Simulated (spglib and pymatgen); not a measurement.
# Ba₂LaTaO₆ in R-3

Space group R-3, hexagonal axes (No. 148); a = 6.200 Å, b = 6.200 Å, c = 14.950 Å, α = 90.00°, β = 90.00°, γ = 120.00°

| atom | site | symmetry | x | y | z |
|---|---|---|---|---|---|
| Ba | 6c | 3. | 0.0000 | 0.0000 | 0.2523 |
| La | 3a | -3. | 0.0000 | 0.0000 | 0.0000 |
| Ta | 3b | -3. | 0.0000 | 0.0000 | 0.5000 |
| O | 18f | 1 | 0.1255 | 0.3657 | 0.0889 |

List all atoms of the conventional cell.

30 atoms, in fractional coordinates:

| atom | x | y | z |
|---|---|---|---|
| Ba | 0.0000 | 0.0000 | 0.2523 |
| Ba | 0.0000 | 0.0000 | 0.7477 |
| Ba | 0.3333 | 0.6667 | 0.4144 |
| Ba | 0.3333 | 0.6667 | 0.9190 |
| Ba | 0.6667 | 0.3333 | 0.0810 |
| Ba | 0.6667 | 0.3333 | 0.5856 |
| La | 0.0000 | 0.0000 | 0.0000 |
| La | 0.3333 | 0.6667 | 0.6667 |
| La | 0.6667 | 0.3333 | 0.3333 |
| Ta | 0.0000 | 0.0000 | 0.5000 |
| Ta | 0.3333 | 0.6667 | 0.1667 |
| Ta | 0.6667 | 0.3333 | 0.8333 |
| O | 0.0324 | 0.5735 | 0.2444 |
| O | 0.0931 | 0.7922 | 0.5778 |
| O | 0.1255 | 0.3657 | 0.0889 |
| O | 0.2078 | 0.3010 | 0.5778 |
| O | 0.2402 | 0.8745 | 0.0889 |
| O | 0.3010 | 0.0931 | 0.4222 |
| O | 0.3657 | 0.2402 | 0.9111 |
| O | 0.4265 | 0.4588 | 0.2444 |
| O | 0.4588 | 0.0324 | 0.7556 |
| O | 0.5412 | 0.9676 | 0.2444 |
| O | 0.5735 | 0.5412 | 0.7556 |
| O | 0.6343 | 0.7598 | 0.0889 |
| O | 0.6990 | 0.9069 | 0.5778 |
| O | 0.7598 | 0.1255 | 0.9111 |
| O | 0.7922 | 0.6990 | 0.4222 |
| O | 0.8745 | 0.6343 | 0.9111 |
| O | 0.9069 | 0.2078 | 0.4222 |
| O | 0.9676 | 0.4265 | 0.7556 |

Structure: Materials Project mp-13056, relaxed with DFT. (spglib and pymatgen; tolerance 0.01 Å.)
